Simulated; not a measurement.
Species: AlF (charge 0, singlet). 
Geometry from a B3LYP-D3(BJ)/def2-TZVP optimisation:
```
Al
F 1 1.6716
```
Charge 0, spin multiplicity 1.

Basis-set convergence of Hartree-Fock and CCSD correlation energies (hartree) with the program. Valence correlation only, unless marked. No spin-orbit coupling. Non-relativistic.

```csv
basis,functions,E(HF),"E(corr, CCSD)"
def2-SVPD,47,-341.27020,-0.25892
def2-TZVPPD,88,-341.47565,-0.32010
def2-QZVPPD,142,-341.48700,-0.34443
```

Extrapolating the two largest sets (X = 3 and 4) as X^-3: E(corr) = (64·(-0.34443) - 27·(-0.32010))/37 = -0.3622 Eh, an estimate of the basis-set limit. The largest set recovers 95.1 % of it, the smallest 71.5 %.
